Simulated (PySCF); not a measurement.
Gas-phase reaction: 3 ZrO2 + 3 Cl2 → 3 ZrOCl2 + O3

Computed with PySCF (xtb for GFN2) and rigid-rotor harmonic-oscillator thermochemistry at 1 bar. S°(298 K) at PBE0/def2-TZVP differs from the NASA 1993 table for ZrO2 (-6 J/mol/K); whether the harmonic model or the table's entry is off was not settled. † marks an energy on the PBE0/def2-TZVP geometry and frequencies; other levels use their own. MP2 and CCSD(T) freeze the core. All species are closed-shell singlets. Zr: scalar-relativistic def2 core potential, no spin-orbit coupling. ZrOCl2: computed as isolated molecules; such fragments, hydroxides, amides, oligomers or adducts are transient or little studied in the gas. MP2 isn't extrapolated to the basis-set limit; its ΔH°(298 K) is -953.2 kJ in def2-SVP and -866.8 kJ in def2-TZVPP. CCSD(T) isn't extrapolated to the basis-set limit; its ΔH°(298 K) is -972.5 kJ in def2-SVP and -897.7 kJ in def2-TZVPP. The harmonic model lacks anharmonicity and excited electronic states, which grow with temperature; levels with a mode under 35 cm⁻¹ are left out. Strong static correlation: O3. Soft modes under 120 cm⁻¹ make the harmonic entropy rough for ZrOCl2. Warning, large T1 diagnostic: O3, ZrO2, ZrOCl2 (CCSD(T)/def2-SVP†, CCSD(T)/def2-TZVPP†).

ΔH° and ΔS° at 298 K: CCSD(T)/def2-SVP† -973 kJ, -212 J/K; CCSD(T)/def2-TZVPP† -898 kJ, -212 J/K; GFN2-xTB -1203 kJ, -238 J/K; HF/def2-TZVP† -989 kJ, -212 J/K; MP2/def2-SVP† -953 kJ, -212 J/K.

Q: With the heat capacities included, give log10 K (1 bar) at 800, 1400, 1600, 2000, 2500 K from CCSD(T)/def2-SVP†, CCSD(T)/def2-TZVPP†, GFN2-xTB, HF/def2-TZVP†, MP2/def2-SVP†.

A: 
| T (K) | CCSD(T)/def2-SVP† | CCSD(T)/def2-TZVPP† | GFN2-xTB | HF/def2-TZVP† | MP2/def2-SVP† |
|---|---|---|---|---|---|
| 800 | 52.8 | 47.9 | 66.3 | 53.8 | 51.5 |
| 1400 | 25.9 | 23.1 | 33.0 | 26.6 | 25.2 |
| 1600 | 21.5 | 19.1 | 27.5 | 22.0 | 20.9 |
| 2000 | 15.3 | 13.4 | 19.8 | 15.8 | 14.8 |
| 2500 | 10.5 | 8.9 | 13.7 | 10.8 | 10.0 |
